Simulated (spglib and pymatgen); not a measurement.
## SmCd₃ in P6₃/mmc

Space group P6₃/mmc (No. 194); a = b = 6.697 Å, c = 4.951 Å, α = β = 90.00°, γ = 120.00°

```
atom  site  symmetry       x       y       z
----  ----  --------  ------  ------  ------
Sm      2d      -6m2  0.6667  0.3333  0.2500
Cd      6h       mm2  0.1589  0.3178  0.2500
```

Problem. Do the factor-group analysis of the Γ-point phonons.

Solution. Point group 6/mmm, 8 atoms in the primitive cell, 24 modes. Γ = A1g + A2g + 2B1g + E1g + 3E2g + 2A2u + B1u + B2u + 3E1u + E2u. Acoustic: A2u + E1u. IR active: A2u + 2E1u. Raman active: A1g + E1g + 3E2g. Silent: A2g + 2B1g + B1u + B2u + E2u. (Labels as in phonopy's character tables, standard setting.)

Structure: Materials Project mp-979465, relaxed with DFT. Analysis: spglib and pymatgen, 0.01 Å.
